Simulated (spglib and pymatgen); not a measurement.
# Tb4CdIr: one structure

```
CELL_PARAMETERS angstrom
      0.00000     6.80574     6.80574
      6.80574     0.00000     6.80574
      6.80574     6.80574     0.00000
ATOMIC_POSITIONS crystal
  Tb 0.65119 0.04643 0.65119
  Tb 0.65119 0.65119 0.04643
  Tb 0.65119 0.65119 0.65119
  Tb 0.04643 0.65119 0.65119
  Tb 0.80974 0.19026 0.19026
  Tb 0.80974 0.80974 0.19026
  Tb 0.19026 0.80974 0.80974
  Tb 0.19026 0.19026 0.80974
  Tb 0.19026 0.80974 0.19026
  Tb 0.80974 0.19026 0.80974
  Tb 0.43850 0.06150 0.06150
  Tb 0.43850 0.43850 0.06150
  Tb 0.06150 0.43850 0.43850
  Tb 0.06150 0.06150 0.43850
  Tb 0.06150 0.43850 0.06150
  Tb 0.43850 0.06150 0.43850
  Cd 0.41973 0.74081 0.41973
  Cd 0.41973 0.41973 0.74081
  Cd 0.41973 0.41973 0.41973
  Cd 0.74081 0.41973 0.41973
  Ir 0.85860 0.42420 0.85860
  Ir 0.85860 0.85860 0.42420
  Ir 0.85860 0.85860 0.85860
  Ir 0.42420 0.85860 0.85860
```

Give the reciprocal lattice vectors (with 2π) and the volume of the Brillouin zone.

rows in 1/Å:
```
-0.4616   0.4616   0.4616
 0.4616  -0.4616   0.4616
 0.4616   0.4616  -0.4616
```

Zone volume 0.3934 Å⁻³.

Reduce the Γ-centred 3×3×3 Monkhorst–Pack mesh by symmetry and time reversal: how many points are left?

4 of 27.

Structure: Materials Project mp-1208463, relaxed with DFT. Worked out with spglib and pymatgen to 0.01 Å.
